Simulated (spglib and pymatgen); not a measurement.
Simulated powder pattern, Cu Kα, λ = 1.54184 Å (kinematic, ideal powder, no thermal factors, no anomalous dispersion; the 14 strongest lines at most, above 1 %, up to 2θ = 90°):

| 2θ (°) | I/Imax (%) |
|---|---|
| 24.26 | 32 |
| 28.01 | 45 |
| 28.91 | 100 |
| 30.73 | 55 |
| 30.87 | 71 |
| 33.05 | 33 |
| 35.33 | 84 |
| 35.76 | 36 |
| 36.28 | 39 |
| 38.84 | 41 |
| 42.96 | 33 |
| 43.41 | 35 |
| 43.73 | 66 |
| 44.80 | 35 |

### Question
Which structure gives this pattern?
A. Sr(YSe2)2, Pnma (No. 62), a = 12.6326 Å, b = 4.1402 Å, c = 14.9555 Å, α = β = γ = 90.00°
B. Sr(YS2)2, Pnma (No. 62), a = 12.0228 Å, b = 3.9932 Å, c = 14.3528 Å, α = β = γ = 90.00°
C. SrPSe3, P2₁/c (No. 14), a = 7.0690 Å, b = 7.8616 Å, c = 11.9791 Å, α = γ = 90.00°, β = 124.55°
D. Sr2SeS, R-3m, hexagonal axes (No. 166), a = b = 4.3563 Å, c = 21.3665 Å, α = β = 90.00°, γ = 120.00°

### Answer
A, Sr(YSe2)2, Pnma (No. 62), a = 12.6326 Å, b = 4.1402 Å, c = 14.9555 Å, α = β = γ = 90.00°

Other candidates: SrPSe3, DFT-relaxed, Materials Project mp-7198; Sr2SeS, DFT-relaxed, Materials Project mp-1218707; Sr(YS2)2, DFT-relaxed, Materials Project mp-29035.

Structure: Materials Project mp-1193100, relaxed with DFT. Analysis: spglib and pymatgen, 0.01 Å.
